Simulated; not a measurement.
# Unnamed-code run on Zr (P6_3/mmc, 2 atoms in the cell): self-consistent single point

Method: PBE, PAW files (plane waves; the unnamed code).

The input file:

Input for the unnamed code:
```yaml
# Zr
crystal:
  lattice:
    - [1.623075, -2.811248, 0.000000]
    - [1.623075, 2.811248, 0.000000]
    - [0.000000, 0.000000, 5.175750]
  atoms:
    - { symbol: Zr, position: [0.333333, 0.666667, 0.250000] }
    - { symbol: Zr, position: [0.666667, 0.333333, 0.750000] }
basis:
  ecutwfc: 420.0
kpoints:
  mp_grid: { grid: [12, 12, 7] }
hamiltonian:
  xc: pbe
  pseudopotentials: { paw: { folder: ./paw }, kind: paw }
scf:
  occupations: { method: gaussian, width: 0.1 }
output:
  forces: true
  eigenvalues: true
  stress: true
```

Output, abridged:

```
WARN the atoms were moved onto the symmetric positions of the space group found under crystal.symmetry.tolerance 1.0e-5 (fractional …
WARN dft: RAYON_NUM_THREADS=1 ignored (pool sized by the plan → 1); use --threads N
Pseudopotentials: kind: paw
Pseudopotential: Zr, paw, valence charge 12
Crystal: 2 atoms, lattice volume = 47.233 Å³
Basis set: ecut = 420 eV, 941 PW (Γ), exchange–correlation on 48×48×72 points (8 copies of the dense FFT grid, shifted against one another)
Bands: 16, of which v1, the nominal top of the filled ones, is band 12 counted from 1 (11 counted from 0)
Symmetry: 24 space group operations
Space group: P63/mmc (ITA 194), of the structure as read, at distance tolerance 3.6e-5 Å
k-points: 76 of 1008
Initial density: superposition of atomic densities (chi_scale 0.1, normalization cell)
Initial wavefunctions: pseudopotential atomic-orbital guess
Eigensolver: davidson
Functional: x = pbe(κ = 0.804, μ = 0.2195149727645171), c = pbe(β = 0.06672455060314922)
SCF iter   1: F=—  HF=-8367.894180 eV  |F-HF|=—  |Δ(HF+E_count)|=         —  Δρ=2.91e-2  dr2=5.20e-1  ethr=3.10e-3  ⟨swp⟩=4.9  Hψ=5181  notcnv=0
all-band conjugate gradients solve this SCF's bands
preconditioner: auto → Kerker (q_TF=auto, 2.437 Å⁻¹)
SCF iter   2: F=—  HF=-8367.772674 eV  |F-HF|=—  |Δ(HF+E_count)|=   1.22e-1  Δρ=1.76e-2  dr2=1.83e-1  ethr=2.17e-3  ⟨swp⟩=2.0  Hψ=2093  notcnv=0  defer=7
SCF iter   3: F=—  HF=-8367.722208 eV  |F-HF|=—  |Δ(HF+E_count)|=   5.05e-2  Δρ=2.34e-3  dr2=1.82e-3  ethr=7.64e-4  ⟨swp⟩=3.0  Hψ=2404  notcnv=0  defer=7
SCF iter   4: F=—  HF=-8367.722323 eV  |F-HF|=—  |Δ(HF+E_count)|=   1.15e-4  Δρ=3.75e-4  dr2=5.57e-5  ethr=7.60e-6  ⟨swp⟩=2.0  Hψ=2109  notcnv=0  defer=7
SCF iter   5: F=—  HF=-8367.722325 eV  |F-HF|=—  |Δ(HF+E_count)|=   1.91e-6  Δρ=5.53e-5  dr2=9.38e-7  ethr=2.32e-7  ⟨swp⟩=2.0  Hψ=1495  notcnv=0  defer=7
SCF iter   6: F=-8367.722325 eV  HF=-8367.722325 eV  |F-HF|=5.90e-9  |Δ(HF+E_count)|=   1.64e-7  Δρ=1.07e-5  dr2=4.19e-8  ethr=4.17e-10  ⟨swp⟩=5.4  Hψ=5568  notcnv=0
SCF 1 converged in 6 iterations: F = -8367.722325 eV  dr2 = 4.19e-8
SCF converged after 6 iterations
Free energy (F): -8367.722325 eV
Harris-Foulkes:  -8367.722325 eV  (|F-HF|=5.90e-9)
Internal energy: -8367.710221 eV  (E = F + TS)
E sigma→0 (E₀):  -8367.716273 eV
Entropy (-TS):   -0.012105 eV (-6.052 meV/atom)
Fermi energy:    13.755069 eV
--- Per-component energies (eV) ---
  E_band       = -200.311205
  E_kinetic    = 630.433750
  E_local      = -1221.394603  (includes V_loc(G=0)·N_el)
  E_nonlocal   = 149.966326
  E_hartree    = 396.899424
  E_xc         = -308.743428
  E_vxc        = -364.739976  (∫ρ·V_xc dr)
  E_paw        = -5927.685709  (= ΣΔE_a)
  E_vpaw       = -188.372465  (= ΣTr[D̂ρ^β])
  E_aug_tail   = -0.000050  (compensation charges beyond the density's cutoff)
  E_ewald      = -2087.185931
  E_smearing   = -0.012105  (= −TS)
  E_closure    = -0.000000  (closes the sum)
  Σ components = -8367.722325   (vs F -8367.722325, Δ=0.00e0)
--- Forces (eV/Å), atoms counted from 1 ---
  atom   1  Zr     0.00000000    -0.00000000     0.00000000
  atom   2  Zr    -0.00000000     0.00000000     0.00000000
  max |Σ_I F_I| component: 3.70e-17 eV/Å
--- Stress (GPa, compression-positive) ---
       -0.938646      -0.000000       0.000000
        0.000000      -0.938646       0.000000
        0.000000       0.000000      -0.550656
  P = ⅓ Tr σ = -0.8093 GPa (-8.093 kbar)
  The stress holds the Pulay correction. Without it, at fixed plane waves, as pw.x and ABINIT print it: P = -0.8152 GPa
--- Band table (eV; the first three rows and the last of 76) ---
  k-point 0: bands = ["-35.1097", "-34.9645", "-13.6104", "-12.7796", "-12.7796", "-12.6503", "-12.6447", "-12.6447", "8.1231", "10.7544", "14.6056", "14.6056", "14.7414", "14.8578", "15.2822", "15.2822"]
  k-point 1: bands = ["-35.1026", "-34.9718", "-13.5657", "-12.7730", "-12.7730", "-12.7011", "-12.6515", "-12.6515", "8.2906", "10.7367", "14.5215", "14.5215", "14.5566", "14.6117", "15.1583", "15.1583"]
  k-point 2: bands = ["-35.0827", "-34.9922", "-13.4391", "-12.8414", "-12.7544", "-12.7544", "-12.6703", "-12.6703", "8.7638", "10.5932", "14.0010", "14.2815", "14.4231", "14.4231", "14.8831", "14.8831"]
  k-point 75: bands = ["-34.9476", "-34.9476", "-13.3819", "-13.3819", "-13.2000", "-13.1320", "-12.8090", "-12.8090", "12.3384", "12.3384", "12.3677", "12.5785", "13.7110", "13.7110", "15.5826", "16.0303"]
```

The run converged in 6 iterations.

The starting cell has typed, rounded lattice constants, without a prior relaxation at this level. Its lattice was rescaled by up to half a per cent. The unnamed code's pressure includes its estimate of the finite-basis (Pulay) stress.
